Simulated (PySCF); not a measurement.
Gas-phase reaction: 2 HI + C2H4 → 2 CH3I

Computed with PySCF and rigid-rotor harmonic-oscillator thermochemistry at 1 bar. † marks an energy on the PBE0/def2-TZVP geometry and frequencies. CCSD(T) freezes the core. All species are closed-shell singlets. I: scalar-relativistic def2 core potential, no spin-orbit coupling. CCSD(T) isn't extrapolated to the basis-set limit; its ΔH°(298 K) is -43.8 kJ in def2-SVP and -70.4 kJ in def2-TZVPP. The harmonic model lacks anharmonicity and excited electronic states, which grow with temperature; levels with a mode under 35 cm⁻¹ are left out.

ΔH° and ΔS° at 298 K: CCSD(T)/def2-SVP† -44 kJ, -125 J/K; HF/def2-TZVP† -50 kJ, -125 J/K; M06-2X/def2-TZVP† -85 kJ, -125 J/K.

### Question
With the heat capacities included, give log10 K (1 bar) at 500, 600, 1400, 2000, 2500 K from CCSD(T)/def2-SVP†, HF/def2-TZVP†, M06-2X/def2-TZVP†.

### Answer
```json
[
 {"T (K)": "500", "CCSD(T)/def2-SVP†": "-2.0", "HF/def2-TZVP†": "-1.4", "M06-2X/def2-TZVP†": "2.3"},
 {"T (K)": "600", "CCSD(T)/def2-SVP†": "-2.8", "HF/def2-TZVP†": "-2.3", "M06-2X/def2-TZVP†": "0.8"},
 {"T (K)": "1400", "CCSD(T)/def2-SVP†": "-5.1", "HF/def2-TZVP†": "-4.9", "M06-2X/def2-TZVP†": "-3.6"},
 {"T (K)": "2000", "CCSD(T)/def2-SVP†": "-5.6", "HF/def2-TZVP†": "-5.4", "M06-2X/def2-TZVP†": "-4.5"},
 {"T (K)": "2500", "CCSD(T)/def2-SVP†": "-5.8", "HF/def2-TZVP†": "-5.7", "M06-2X/def2-TZVP†": "-5.0"}
]
```
